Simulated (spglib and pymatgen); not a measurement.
Data:

```xyz
38
Lattice="12.9779 0.0000 0.0000 0.0000 4.0864 0.0000 -1.9404 0.0000 13.4011" Properties=species:S:1:pos:R:3 pbc="T T T"
Ca     0.9234     1.0216     2.7110
Ca    10.1141     3.0648    10.6901
Ca     2.0095     1.0216    11.9886
Ca     9.0280     3.0648     1.4125
Ca     5.2987     1.0216     9.5108
Ca     5.7388     3.0648     3.8903
Ca     1.6781     1.0216     7.5998
Ca     9.3593     3.0648     5.8013
As    -0.9660     1.0216    12.0489
As    12.0035     3.0648     1.3522
As     3.4069     1.0216     4.1664
As     7.6306     3.0648     9.2347
As     7.0545     1.0216     5.8188
As     3.9830     3.0648     7.5823
As    10.4673     1.0216     3.7510
As     0.5701     3.0648     9.6501
As     3.1667     3.0648     1.0748
As     7.8708     1.0216    12.3263
As     0.4445     3.0648     5.5615
As    10.5930     1.0216     7.8396
As     4.3978     3.0648    11.6817
As     6.6397     1.0216     1.7194
Ir    11.9658     1.0216     5.7263
Ir    -0.9283     3.0648     7.6748
Ir     8.1074     1.0216     3.6290
Ir     2.9300     3.0648     9.7721
Ir     5.3543     1.0216    12.7565
Ir     5.6831     3.0648     0.6446
Ir    -0.6991     1.0216     9.6501
Ir    11.7366     3.0648     3.7510
Ir     4.5938     1.0216     6.3307
Ir     6.4437     3.0648     7.0704
Ir    11.9427     1.0216     0.0241
Ir    -0.9052     3.0648    13.3770
Ir     8.1977     1.0216     8.0340
Ir     2.8398     3.0648     5.3671
Ir     4.1652     1.0216     1.8695
Ir     6.8723     3.0648    11.5316
```

Task: Determine the space group and list the independent atoms.

Result: Monoclinic, point group 2/m, Pearson symbol mP38; the primitive cell holds 38 atoms. Sites, in one of the equivalent choices of origin:

Space group P2₁/m (No. 11); a = 12.9779 Å, b = 4.0864 Å, c = 13.5409 Å, α = γ = 90.00°, β = 98.24°

```
atom  site  symmetry       x       y       z
----  ----  --------  ------  ------  ------
Ca      2e         m  0.1014  0.2500  0.2023
Ca      2e         m  0.2886  0.2500  0.8946
Ca      2e         m  0.5144  0.2500  0.7097
Ca      2e         m  0.2141  0.2500  0.5671
As      2e         m  0.0600  0.2500  0.8991
As      2e         m  0.3090  0.2500  0.3109
As      2e         m  0.6085  0.2500  0.4342
As      2e         m  0.8484  0.2500  0.2799
As      2e         m  0.2560  0.7500  0.0802
As      2e         m  0.0963  0.7500  0.4150
As      2e         m  0.5308  0.2500  0.1283
Ir      2e         m  0.0141  0.7500  0.5727
Ir      2e         m  0.6652  0.2500  0.2708
Ir      2e         m  0.4451  0.7500  0.0481
Ir      2e         m  0.0538  0.2500  0.7201
Ir      2e         m  0.4246  0.2500  0.4724
Ir      2e         m  0.9205  0.2500  0.0018
Ir      2e         m  0.2787  0.7500  0.4005
Ir      2e         m  0.3418  0.2500  0.1395
```

The structure is the DFT-relaxed one (GGA, GGA+U or r2SCAN) of Materials Project entry mp-31234. Analysis: spglib and pymatgen, 0.01 Å.
